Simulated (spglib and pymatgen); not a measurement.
**Ba(CdAs)₂ in P-3m1**

```cif
data_As2BaCd2
_chemical_formula_sum 'Ba1 Cd2 As2'
_space_group_name_H-M_alt 'P-3m1'
_space_group_IT_number 164
_space_group_name_Hall '-P 3 2"'
_cell_length_a 4.56045
_cell_length_b 4.56045
_cell_length_c 7.75629
_cell_angle_alpha 90.000
_cell_angle_beta 90.000
_cell_angle_gamma 120.000
loop_
_atom_site_label
_atom_site_type_symbol
_atom_site_symmetry_multiplicity
_atom_site_Wyckoff_symbol
_atom_site_fract_x
_atom_site_fract_y
_atom_site_fract_z
_atom_site_occupancy
Ba1 Ba 1 a 0.00000 0.00000 0.00000 1
Cd1 Cd 2 d 0.66667 0.33333 0.37100 1
As1 As 2 d 0.33333 0.66667 0.26484 1
```

Question: Do the factor-group analysis of the Γ-point phonons.

Answer: Point group -3m, 5 atoms in the primitive cell, 15 modes. Γ = 2A1g + 2Eg + 3A2u + 3Eu. Acoustic: A2u + Eu. IR active: 2A2u + 2Eu. Raman active: 2A1g + 2Eg. Silent: none. (Labels as in phonopy's character tables, standard setting.)

Question: Which tensor components does the point group allow?

Answer: Point group: -3m
Centre of inversion: yes
Chiral (Sohncke) group: no
Spontaneous polarisation: forbidden
Dielectric tensor: 2 independent; non-zero ε11, ε22, ε33
Piezoelectric tensor: all zero
Elastic tensor: 6 independent; non-zero C11, C12, C13, C14, C22, C23, C24, C33, C44, C55, C56, C66

(Cartesian frame: a along x, b in the xy plane; Voigt indices.)

Structure: Materials Project mp-8281, relaxed with DFT. (spglib and pymatgen; tolerance 0.01 Å.)
